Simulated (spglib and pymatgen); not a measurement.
## NbVO₄: a form to analyse

```cif
data_Nb2O8V2
_chemical_formula_sum 'Nb2 V2 O8'
_space_group_name_H-M_alt 'Cmmm'
_space_group_IT_number 65
_space_group_name_Hall '-C 2 2'
_cell_length_a 6.57181
_cell_length_b 6.68754
_cell_length_c 3.06093
_cell_angle_alpha 90.000
_cell_angle_beta 90.000
_cell_angle_gamma 90.000
loop_
_atom_site_label
_atom_site_type_symbol
_atom_site_symmetry_multiplicity
_atom_site_Wyckoff_symbol
_atom_site_fract_x
_atom_site_fract_y
_atom_site_fract_z
_atom_site_occupancy
Nb1 Nb 2 c 0.00000 0.50000 0.50000 1
V1 V 2 a 0.00000 0.00000 0.00000 1
O1 O 4 h 0.30364 0.50000 0.50000 1
O2 O 4 i 0.00000 0.30230 0.00000 1
```

Task: List the strongest reflections for Mo Kα radiation (λ = 0.71073 Å).

Result: Simulated powder pattern, Mo Kα, λ = 0.71073 Å (kinematic, ideal powder, no thermal factors, no anomalous dispersion; the 30 strongest lines at most, above 1 %, up to 2θ = 45°):

```
2θ (°)  d (Å)  I/Imax (%)          hkl
------  -----  ----------  -----------
8.70    4.687          27        (110)
12.20   3.344          76        (020)
12.42   3.286          73        (200)
13.33   3.061         5.1        (001)
15.94   2.563         100        (111)
17.44   2.344          23        (220)
18.11   2.258          25        (021)
19.66   2.082          13        (310)
22.02   1.861         5.8        (221)
23.60   1.738          55        (131)
23.83   1.721          54        (311)
24.54   1.672          16        (040)
24.98   1.643          15        (400)
26.85   1.530          14        (002)
27.59   1.490          11        (240)
27.89   1.475          11        (420)
29.59   1.392          50  (331)+(022)
29.68   1.387          12        (202)
31.03   1.328         5.2        (421)
32.20   1.281         9.0        (222)
34.31   1.205         8.3        (151)
34.80   1.189         8.0        (511)
35.31   1.172         7.2        (440)
36.70   1.129         7.8        (042)
37.00   1.120         7.5        (402)
38.81   1.070         8.5        (351)
38.88   1.068         7.5        (242)
39.10   1.062          16  (531)+(422)
41.76   0.997         5.6        (113)
44.91   0.930         6.2        (442)
```

Coordinates from mp-1101448 of the Materials Project (computed, not measured). By spglib and pymatgen, symprec 0.01 Å.
